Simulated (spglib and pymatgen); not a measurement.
## LaMnCuGe$_{2}$: one structure

A powder of LaMnCuGe2 is tetragonal.

Simulated powder pattern, Ag Kα, λ = 0.560885 Å (kinematic, ideal powder, no thermal factors, no anomalous dispersion; the 18 strongest lines at most, above 1 %, up to 2θ = 30°):

```tsv
2θ (°)	I/Imax (%)
10.79	26
11.87	90
12.38	100
15.28	69
16.26	14
17.00	38
19.39	47
21.23	19
21.68	25
22.94	31
24.27	6.0
24.39	8.5
24.78	11
25.04	25
27.21	4.9
27.68	8.7
28.91	19
29.24	13
```

What lattice and cell parameters give these lines?

Centring I, a = 4.219 Å, b = 4.219 Å, c = 10.620 Å, α = 90.00°, β = 90.00°, γ = 90.00°. Lines: 10.79° (110), 11.87° (103), 12.38° (112), 15.28° (200), 16.26° (114), 17.00° (105), 19.39° (213), 21.23° (116), 21.68° (220), 22.94° (215), 24.27° (310), 24.39° (008), 24.78° (303), 25.04° (312), 27.21° (314), 27.68° (305), 28.91° (208), 29.24° (323). The structure behind the pattern has space group I-4m2 (No. 119); the lines alone need not fix it.

Coordinates from mp-1222995 of the Materials Project (computed, not measured). By spglib and pymatgen, symprec 0.01 Å.
